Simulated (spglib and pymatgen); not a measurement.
```cif
data_Mg2Sc2
_chemical_formula_sum 'Mg2 Sc2'
_space_group_name_H-M_alt 'Pmma'
_space_group_IT_number 51
_space_group_name_Hall '-P 2a 2a'
_cell_length_a 5.19868
_cell_length_b 3.36280
_cell_length_c 5.34891
_cell_angle_alpha 90.000
_cell_angle_beta 90.000
_cell_angle_gamma 90.000
loop_
_atom_site_label
_atom_site_type_symbol
_atom_site_symmetry_multiplicity
_atom_site_Wyckoff_symbol
_atom_site_fract_x
_atom_site_fract_y
_atom_site_fract_z
_atom_site_occupancy
Mg1 Mg 2 f 0.25000 0.50000 0.19459 1
Sc1 Sc 2 e 0.25000 0.00000 0.69595 1
```

**Question.** Compute the powder pattern for neutron radiation (λ = 1.5401 Å).

**Answer.** Simulated powder pattern, neutron, λ = 1.5401 Å (kinematic, ideal powder, no thermal factors, coherent scattering alone; the 30 strongest lines at most, above 1 %, up to 2θ = 90°):

| 2θ (°) | d (Å) | I/Imax (%) | hkl |
|---|---|---|---|
| 23.84 | 3.728 | 17 | (101) |
| 26.48 | 3.363 | 7.7 | (010) |
| 31.39 | 2.847 | 8.1 | (011) |
| 33.47 | 2.674 | 19 | (002) |
| 34.46 | 2.599 | 30 | (200) |
| 35.92 | 2.497 | 100 | (111) |
| 37.79 | 2.378 | 21 | (102) |
| 43.98 | 2.057 | 6.0 | (210) |
| 46.73 | 1.942 | 4.1 | (112) |
| 47.30 | 1.920 | 7.8 | (211) |
| 48.80 | 1.864 | 20 | (202) |
| 54.51 | 1.681 | 14 | (020) |
| 56.37 | 1.630 | 4.9 | (212) |
| 58.53 | 1.575 | 18 | (013) |
| 60.32 | 1.533 | 6.4 | (121) |
| 61.43 | 1.508 | 12 | (113) |
| 62.69 | 1.480 | 39 | (311) |
| 63.94 | 1.454 | 8.6 | (302) |
| 65.50 | 1.423 | 12 | (022) |
| 66.11 | 1.412 | 20 | (220) |
| 68.23 | 1.373 | 16 | (122) |
| 69.72 | 1.347 | 28 | (213) |
| 72.67 | 1.300 | 9.0 | (400) |
| 72.97 | 1.295 | 17 | (104) |
| 76.16 | 1.249 | 20 | (222) |
| 79.16 | 1.209 | 4.7 | (114) |
| 81.71 | 1.177 | 4.3 | (321) |
| 82.41 | 1.169 | 9.4 | (402) |
| 82.70 | 1.166 | 8.3 | (313) |
| 88.87 | 1.100 | 12 | (322) |

Coordinates from mp-1185947 of the Materials Project (computed, not measured). Analysis: spglib and pymatgen, 0.01 Å.
